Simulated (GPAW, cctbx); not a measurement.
# Bonding in CsMgF3 as X-rays see it

Aim: compute the bonding part of the density of CsMgF3, find which reflections carry it, and see how it biases an ordinary refinement.

The structure was built from the perovskite structure type, with a starting volume within about 10 % of a database entry's, and then relaxed; it need not be the stable form. All numbers below are calculated.

## 1. Find the equilibrium geometry

The density hangs on the geometry, so cell and atoms are relaxed first, with the symmetry held. The cutoff is set higher than for the density because stress converges slowly with plane waves.

Settings: GPAW 26.7.0, PBE, 900 eV, 3×3×3 k-points, Fermi–Dirac width 0.05 eV, BFGS to 0.03 eV/Å.

```text
cell
1.0
     4.393888697    0.000000000    0.000000000
     0.000000000    4.393888697    0.000000000
     0.000000000    0.000000000    4.393888697
Cs Mg F
1 1 3
Direct
0.000000000 0.000000000 0.000000000
0.500000000 0.500000000 0.500000000
0.000000000 0.500000000 0.500000000
0.500000000 0.000000000 0.500000000
0.500000000 0.500000000 0.000000000
```

```console
$ OMP_NUM_THREADS=1 mpirun -n 4 gpaw python run.py > gpaw.log
```

```text
BFGS:    0      -23.602155        0.610645
BFGS:    1      -23.616230        0.586398
BFGS:    2      -23.724833        0.113054
BFGS:    3      -23.715471        0.017660
cell  4.2262 4.2262 4.2262  90.00 90.00 90.00
volume 75.484 A^3, largest force 0.000 eV/A, largest stress 0.19 GPa
```

After 3 steps the volume has changed by -11.0 % and the energy by -0.113 eV; the largest stress left is 0.19 GPa. It took 19 s on 4 cores of Intel(R) Xeon(R) 6975P-C (Granite Rapids) (shared host), peak memory 0.97 GiB.

Relaxed structure: Pm-3m (no. 221), a = 4.2262 Å, b = 4.2262 Å, c = 4.2262 Å, α = 90.00°, β = 90.00°, γ = 90.00°.

```
atom  mult.    x    y    z
 Cs1      1    0    0    0
 Mg1      1  1/2  1/2  1/2
  F1      3    0  1/2  1/2
```

## 2. The all-electron density

X-rays see the whole electron density, so the PAW density is rebuilt with its core regions. Subtracting spherical free atoms from the same code cancels the cores and leaves the deformation density Δρ, the part due to bonding.

Settings: PBE, 550 eV, 5×5×5 k-points, Fermi–Dirac width 0.05 eV; primitive cell of 5 atoms.

```console
$ OMP_NUM_THREADS=1 mpirun -n 4 gpaw python run.py > gpaw.log
```

```text
|iter:   1|       0s |  -24.791292 | -0.19 |       |
|iter:   2|       0s |  -24.432472 | -1.68 | -1.17 |
|iter:   3|       1s |  -23.411421 | -0.52 | -1.22 |
...
|iter:   7|       2s |  -23.442185c| -5.37 | -3.30 |
|iter:   8|       3s |  -23.442188c| -6.52 | -4.01c|
|iter:   9|       3s |  -23.442188c| -7.51c| -5.00c|
```

```text
grid (48, 48, 48)  electrons 94.000  moved by bonding 1.037 e
deformation density beyond 0.5 A of the nuclei: max 0.167, min -0.075 e/A^3
atom        x       y       z   Voronoi charge  moment
Cs1    0.0000  0.0000  0.0000      0.156       0.00
Mg2    0.5000  0.5000  0.5000      0.423       0.00
F 3    0.0000  0.5000  0.5000     -0.193       0.00
F 4    0.5000  0.0000  0.5000     -0.193       0.00
F 5    0.5000  0.5000  0.0000     -0.193       0.00
mean inner potential of superposed free atoms 16.653 V
total magnetic moment 0.000 muB
```

Deformation density in a plane through the shortest contact of the Mg atom at the origin, in 0.01 e/Å³ (clipped at ±99); x from -1.6 to 3.7 Å, y from 2.4 down to -2.4 Å:

```text
 -2  -1   3  14   .   .  14   4  -1  -2  -2  -2  -2  -1   4  14
 -2   0   4  14   .   .  13   4   0  -2  -2  -2  -2   0   4  13
 -2  -1   2   8  13  12   9   2  -1  -2  -2  -2  -2  -1   2   9
 -1  -2  -2   1   5   5   1  -2  -2  -1   0   0  -1  -2  -2   1
  3  -1  -5  -6  -4  -4  -6  -5  -1   3   4   4   3  -2  -5  -6
 13   4  -4  -4   .   .  -4  -5   3  13   .   .  12   3  -5  -4
  9   7  -3   0   .   .   0  -3   7  11   .   .  12   6  -3   0
 13   4  -4  -4   .   .  -4  -5   3  13   .   .  12   3  -5  -4
  3  -1  -5  -6  -4  -4  -6  -5  -1   3   4   4   3  -2  -5  -6
 -1  -2  -2   1   5   5   1  -2  -2  -1   0   0  -1  -2  -2   1
 -2  -1   2   8  13  12   9   2  -1  -2  -2  -2  -2  -1   2   9
 -2   0   4  14   .   .  13   4   0  -2  -2  -2  -2   0   4  13
 -2  -1   3  14   .   .  14   4  -1  -2  -2  -2  -2  -1   4  14
```

Atoms in or within 0.15 Å of the plane: Mg (0.0, 0.0), F (2.1, 0.0), F (0.0, 2.1), F (0.0, -2.1) Å. Dots mark points within about 0.45 Å of a nucleus; large values next to them are atomic features.

F gains most (-0.19 e) and Mg loses most (+0.42 e); F is the most electronegative element, but the order of the others doesn't follow electronegativity. Such charges fall far short of formal ones, since overlapping free atoms already put density on their neighbours. Along the shortest contact from the Mg atom at the map's origin, Mg–F at 2.11 Å, Δρ is +0.01 e/Å³ at the midpoint and highest, +0.16, 1.47 Å from Mg (points within 0.5 Å of a nucleus left out): little piles up between the atoms, as in an ionic contact (the run has a band gap). At the midpoints of other shortest contacts it is -0.01 (Cs–F, 2.99 Å) and -0.03 (F–F, 2.99 Å) e/Å³. Point values carry grid noise of about 0.01 e/Å³. The run needed 9 iterations, 9.7 s.

## 3. Structure factors

The Fourier components of Δρ, added to those of the free atoms, give the static X-ray structure factors; the Mott–Bethe relation turns them into the Fourier components V of the potential that fast electrons feel.

```text
static structure factors of the conventional cell: F in electrons, V (Mott-Bethe) in volts
   h  k  l      d  |F| table  |F| free   |F| DFT   change   |V| free  |V| DFT  change %
   0  1  0  4.2262    31.275    31.308    31.248   -0.060     2.919    2.984      2.2
   0  1  1  2.9884    48.058    48.123    47.771   -0.351     5.356    5.547      3.6
   1  1  1  2.4400    54.763    54.664    55.405    0.741     5.544    5.276     -4.8
   0  2  0  2.1131    67.999    67.891    68.444    0.554     7.079    6.929     -2.1
   0  2  1  1.8900    26.344    26.439    26.278   -0.161     1.640    1.675      2.1
   1  2  1  1.7253    40.802    40.833    40.760   -0.073     3.103    3.116      0.4
   0  2  2  1.4942    56.849    56.783    56.867    0.084     5.045    5.034     -0.2
   1  2  2  1.4087    24.176    24.213    24.195   -0.018     1.179    1.182      0.2
   0  3  0  1.4087    24.176    24.213    24.107   -0.106     1.179    1.192      1.1
   0  3  1  1.3364    36.825    36.794    36.835    0.041     2.300    2.295     -0.2
   1  3  1  1.2742    38.814    38.823    38.785   -0.039     3.074    3.078      0.1
   2  2  2  1.2200    49.887    49.852    49.818   -0.034     3.990    3.993      0.1
   0  3  2  1.1721    22.806    22.809    22.804   -0.006     0.934    0.934      0.0
   1  3  2  1.1295    33.876    33.831    33.840    0.009     1.872    1.872     -0.0
```

The largest X-ray change is +0.74 e on 111, 1.4 % of |F|. For electrons V goes as (Z − F)/g², so a change of F counts against Z − F, which is small at low angle and wherever the atoms' terms cancel: |V| of 111 moves by -4.8 % (5.54 to 5.28 V) against +1.4 % in |F|. The tabulated Hartree–Fock atoms differ from the free DFT atoms by up to 0.11 e, so the choice of reference atom matters too.

## 4. Which functional?

The same geometry is run with other functionals, to see whether the bonding signal is larger than the spread between approximations. Free atoms are LDA for LDA and PBE otherwise. Any other changed setting is in the row's label.

| run | ΔF 111 (e) | ΔF 020 (e) | ΔF 011 (e) | q(F) (e) | moved (e) | time |
| --- | --- | --- | --- | --- | --- | --- |
| PBE | +0.741 | +0.554 | -0.351 | -0.193 | 1.037 | 9.7 s |
| LDA | +0.677 | +0.488 | -0.346 | -0.189 | 0.965 | 7.7 s |
| PBE width 1.2 (unsound) | +0.697 | +0.527 | -0.337 | -0.182 | 0.974 | 10 s |

At the base's settings ΔF(111) spans +0.677 to +0.741 e, a spread of 9 % of the PBE value; over the three listed reflections the spread is at most 12 %, so sign and size hold across the functionals. The run marked unsound (smearing far too wide) misses ΔF(111) by 0.044 e. Times are from shared hosts.

## 5. Refining ordinary atoms against data with bonding

Routine crystallography fits spherical atoms. To see the bias, intensities are simulated from tabulated atoms plus the DFT change ΔF, so that bonding alone can misfit (2516 reflections of the full sphere, merged to the counts below, to 0.5 Å, 1.5 % proportional noise plus counting noise, assumed isotropic U as listed, Δρ smeared by the mean U) and refined with cctbx over different ranges.

```
                    range  data      R1  GooF  U Cs1 (true 0.0066)  U Mg1 (true 0.0111)  U F1 (true 0.0119)  largest shift (Å)  Δρ max, min (e/Å³)
                 all data    91  0.0028  1.35               0.0066               0.0111              0.0118             0.0000         0.20, -0.15
 low resolution, d > 0.84    26  0.0034  1.82               0.0065               0.0109              0.0119             0.0000         0.14, -0.08
     high order, d < 0.75    58  0.0022  1.09               0.0066               0.0111              0.0118             0.0000         0.09, -0.07
occupancies free, d > 0.7    41  0.0028  1.49               0.0066               0.0114              0.0127             0.0000         0.10, -0.09
```

With all data GooF is 1.35, so the misfit of spherical atoms stands above the noise; the top residual peak lies 0.50 Å from F and 2.17 Å from Mg. No U is off by more than 3 s.u. at low resolution. Symmetry fixes every coordinate, so the shifts are zero by construction. With Cs1 held at 1 and the scale free, the other occupancies refine to Mg1 1.003(0.006) and F1 1.020(0.006), on sites that are all full: they absorb part of the misfit, and only ratios to the fixed site mean anything.

## 6. Answer

Bonding moves 1.04 e in the primitive cell of CsMgF3 and changes the structure factors of the conventional cell in the table above by at most 0.74 e (111, 1.4 %). The shortest bond, Mg–F, has Δρ = +0.01 e/Å³ at its midpoint, which with the charge transfer marks a mainly ionic contact. At the base's settings ΔF(111) spans +0.677 to +0.741 e, a spread of 9 % of the PBE value; over the three listed reflections the spread is at most 12 %, so sign and size hold across the functionals. With all data GooF is 1.35, so the misfit of spherical atoms stands above the noise. Limits: static density, frozen cores, no spin–orbit coupling.

[Outputs are excerpts: Python notices, other lines and further rows are left out; steps that failed or that the build refused (PBEsol, TPSS) are not shown.]

[Logs are printed without paths, hosts, clocks, repeated set-up lines and the standing remarks that a program may print on its own settings, such as how far it seeks lower states.]
